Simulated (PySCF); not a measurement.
Ti(Cl)2(NH2) (Cl₂H₂NTi), SMILES [NH2][Ti]([Cl])[Cl] (connectivity only; charge and spin as stated), neutral, multiplicity 2.

The structure is a stationary point at r2SCAN-D4/def2-SVP. The spin state was assumed, not searched. The isomer is the one that the SMILES or the coordinates give; other isomers of the formula were not compared. The values are those of a single conformer.

Two levels are set side by side: PBE/def2-TZVPD (PySCF) and B3LYP/def2-TZVPD (PySCF). Same geometry, gas phase. Differences are taken from unrounded values.

| quantity | B3LYP | PBE | PBE minus B3LYP |
|---|---|---|---|
| α-spin orbital gap (eV) | 3.72 | 1.06 | -2.66 |
| β-spin orbital gap (eV) | 6.01 | 4.00 | -2.01 |
| dipole moment (D) | 2.88 | 2.89 | 0.00 |
| mean polarisability (bohr³) | 75.4 | 80.8 | 5.4 |

Loosely held outer electrons make PBE densities more polarisable. Differences between two approximate levels are no errors against the true value.

Rough cost on one machine, each run with all the roots and properties that it gave: B3LYP against PBE within a factor of 2.
